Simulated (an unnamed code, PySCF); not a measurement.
Isomers of C4H10O: 1 is CC(C)(C)O, 2 is CCOCC; one conformer of each (the lowest of an xTB search), B3LYP-D3(BJ)/def2-TZVP minima.
Isomer 1 (charge 0, multiplicity 1):
```xyz
15

C      0.295    -1.244    -0.824
C     -0.017     0.115    -0.209
C      1.137     0.591     0.675
C     -1.324     0.067     0.583
O     -0.165     1.005    -1.329
H      1.211    -1.189    -1.413
H     -0.517    -1.555    -1.481
H      0.425    -1.998    -0.047
H      2.056     0.656     0.091
H      0.923     1.580     1.089
H      1.302    -0.091     1.511
H     -1.562     1.052     0.994
H     -1.255    -0.634     1.417
H     -2.145    -0.242    -0.064
H     -0.364     1.886    -0.992
```
Isomer 2 (charge 0, multiplicity 1, Z-matrix in Å and degrees):
```
O
C 1 1.4168
H 2 1.0973 1 110.78
H 2 1.0998 3 107.31 1 -119.58
C 1 1.4178 2 114.68 3 -65.30
H 5 1.0913 1 105.35 2 -165.34
H 5 1.0992 6 107.59 1 -116.99
C 2 1.5137 3 110.12 4 -120.49
H 8 1.0907 2 110.57 3 178.81
H 8 1.0908 9 108.29 2 -121.14
H 8 1.0916 9 108.63 10 -117.61
C 5 1.5225 6 109.91 7 -120.08
H 12 1.0908 5 112.00 6 176.40
H 12 1.0912 13 108.41 5 -121.95
H 12 1.0923 13 107.66 14 -117.06
```

No zero-point or thermal terms.

Rows in 3-21G, 6-311+G** carry no dispersion term and start afresh at each structure.

Run with the unnamed code; PySCF for 3-21G rows, 6-311+G** rows, the dispersion terms.

Task: One of these levels gives 9.11 kcal/mol for the electronic energy of isomer 2 less that of isomer 1. Name it.
(A) B3LYP/6-311+G**
(B) PBE-D4/def2-TZVPP
(C) HF/3-21G

Result: C, HF/3-21G. The others give 12.77 (PBE-D4/def2-TZVPP), 11.43 (B3LYP/6-311+G**)
